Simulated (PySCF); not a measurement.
Cl2H2NTi, SMILES [NH2][Ti]([Cl])[Cl] (connectivity only; charge and spin as stated), neutral, multiplicity 2. Geometry optimised at r2SCAN-D4/def2-SVP. The spin state was assumed, not searched. The isomer is the one that the SMILES or the coordinates give; other isomers of the formula were not compared. The values are those of a single conformer.

Method: PySCF with r2SCAN-D4/def2-SVP.

Harmonic wavenumbers (cm⁻¹): 88, 96, 132, 284, 380, 403, 503, 528, 738, 1472, 3517, 3621. Rotational constants (GHz): 4.285, 1.808, 1.271; symmetry number 2.

Q: Work out the zero-point energy and the ideal-gas rigid-rotor harmonic-oscillator thermochemistry at 298.15 K and 1 atm.

A: ZPE = ½ Σ hcν = ½ × 11761 cm⁻¹ = 16.81 kcal/mol. H − E(el) = 21.56 kcal/mol. Entropy in cal/(mol K): translation 40.61, rotation 26.50, vibration 15.20, spin 1.38, total 83.69. G − E(el) = -3.39 kcal/mol. Cp = 21.73 cal/(mol K). Modes under 150 cm⁻¹ make the vibrational entropy uncertain.
